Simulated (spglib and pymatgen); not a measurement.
## Sr₂ZnMoO₆: one structure

Consider the following.

```
Sr2ZnMoO6
1.0
    0.00000     4.02324     4.02324
    4.02324     0.00000     4.02324
    4.02324     4.02324     0.00000
Sr Zn Mo O
2 1 1 6
Cartesian
  2.01162   2.01162   2.01162
  6.03486   6.03486   6.03486
  4.02324   4.02324   4.02324
  0.00000   0.00000   0.00000
  4.02324   6.10712   4.02324
  4.02324   1.93936   4.02324
  1.93936   4.02324   4.02324
  6.10712   4.02324   4.02324
  4.02324   4.02324   6.10712
  4.02324   4.02324   1.93936
```

Task: Determine the space group and list the independent atoms.

Result: Cubic, point group m-3m, Pearson symbol cF40; the primitive cell holds 10 atoms. Sites, in one of the equivalent choices of origin:

Space group Fm-3m (No. 225); a = b = c = 8.046 Å, α = β = γ = 90.00°

| atom | site | symmetry | x | y | z |
|---|---|---|---|---|---|
| Sr | 8c | -43m | 0.2500 | 0.2500 | 0.2500 |
| Zn | 4b | m-3m | 0.5000 | 0.5000 | 0.5000 |
| Mo | 4a | m-3m | 0.0000 | 0.0000 | 0.0000 |
| O | 24e | 4m.m | 0.0000 | 0.0000 | 0.2410 |

The structure is the DFT-relaxed one (GGA, GGA+U or r2SCAN) of Materials Project entry mp-18829. (spglib and pymatgen; tolerance 0.01 Å.)
